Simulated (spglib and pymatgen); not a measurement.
**HfPd$_{3}$ in P6₃/mmc**

Space group P6₃/mmc (No. 194); a = b = 5.619 Å, c = 9.212 Å, α = β = 90.00°, γ = 120.00°

```json
[
 {"atom": "Hf", "site": "2c", "symmetry": "-6m2", "x": "0.3333", "y": "0.6667", "z": "0.2500"},
 {"atom": "Hf", "site": "2a", "symmetry": "-3m.", "x": "0.0000", "y": "0.0000", "z": "0.0000"},
 {"atom": "Pd", "site": "6h", "symmetry": "mm2", "x": "0.3380", "y": "0.1690", "z": "0.2500"},
 {"atom": "Pd", "site": "6g", "symmetry": ".2/m.", "x": "0.5000", "y": "0.5000", "z": "0.5000"}
]
```

All Pd atoms are moved by 0.15 Å along [110], the rest is kept.

### Question
Which space group has the crystal after this change?

### Answer
Orthorhombic, point group mm2 (order 4, from 24), Pearson symbol oS32. (No energy is implied.) Sites in one of the equivalent settings:

Space group Ama2 (No. 40); a = 9.2123 Å, b = 9.7325 Å, c = 5.6191 Å, α = β = γ = 90.00°

```csv
atom,site,symmetry,x,y,z
Hf,4b,m..,0.2500,0.3333,0.0000
Hf,4a,..2,0.0000,0.0000,0.0000
Pd,4b,m..,0.2500,0.0845,0.2802
Pd,4b,m..,0.2500,0.0845,0.7732
Pd,4b,m..,0.7500,0.1690,0.0267
Pd,8c,1,0.0000,0.2500,0.2767
Pd,4a,..2,0.0000,0.0000,0.5267
```

Structure: Materials Project mp-11453, relaxed with DFT. By spglib and pymatgen, symprec 0.01 Å.
